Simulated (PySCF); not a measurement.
Gas-phase reaction: 2 CCl + 3 Cl₂ → 2 CCl₄

Computed with PySCF and rigid-rotor harmonic-oscillator thermochemistry at 1 bar. Table values come from the NASA 1993 polynomials. After a fit of one offset per element over all species, the range-separated, M06-2X, PBE0/def2-QZVP and CCSD(T)/def2-TZVPP enthalpies, where run, lie to one side of the table for CCl (-67 kJ/mol): a fault of the table's entry, another state or a shared error of the levels is possible; this was not checked at source. † marks an energy on the PBE0/def2-TZVP geometry and frequencies. CCSD(T) freezes the core. Open shells (unrestricted): CCl (multiplicity 2, electronic degeneracy 4); the rest are closed-shell singlets. Spin-orbit splitting is ignored; it lowers the true energy and changes the entropy of CCl. B3LYP is the form with VWN-RPA correlation. For this reaction the table lies outside the span of B3LYP, CCSD(T), M06-2X, MP2, PBE0, r2SCAN, ωB97M-V, ωB97X-V in their largest bases here; which side is off was not settled. CCSD(T) isn't extrapolated to the basis-set limit; its ΔH°(298 K) is -1082.3 kJ in def2-SVP and -1037.1 kJ in def2-TZVPP. The harmonic model lacks anharmonicity and excited electronic states, which grow with temperature; levels with a mode under 35 cm⁻¹ are left out. The table's entry may be an old estimate for CCl (not checked at source).

ΔH° and ΔS° at 298 K: table -1196 kJ, -498 J/K; B3LYP/def2-TZVP† -958 kJ, -499 J/K; BLYP/def2-TZVP† -912 kJ, -499 J/K; CCSD(T)/def2-SVP† -1082 kJ, -499 J/K; CCSD(T)/def2-TZVPP† -1037 kJ, -499 J/K; HF/def2-TZVP† -810 kJ, -499 J/K.

**Question.** With the heat capacities included, give log10 K at 500, 600, 800, 1200, 1400 K for each.

**Answer.** 
```
T (K)  table  B3LYP/def2-TZVP†  BLYP/def2-TZVP†  CCSD(T)/def2-SVP†  CCSD(T)/def2-TZVPP†  HF/def2-TZVP†
-----  -----  ----------------  ---------------  -----------------  -------------------  -------------
500     98.9              74.0             69.3               87.0                 82.3           58.6
600     78.2              57.4             53.4               68.3                 64.3           44.6
800     52.3              36.7             33.7               44.8                 41.9           27.1
1200    26.5              16.1             14.2               21.6                 19.6            9.7
1400    19.2              10.3              8.6               15.0                 13.3            4.8
```
Ten kJ in ΔG° is worth 1.04 decades in K at 500 K and 0.37 at 1400 K. Holding ΔH° and ΔS° at their 298 K values would give 18.6 (table), 9.7 (B3LYP/def2-TZVP†), 8.0 (BLYP/def2-TZVP†) at 1400 K.
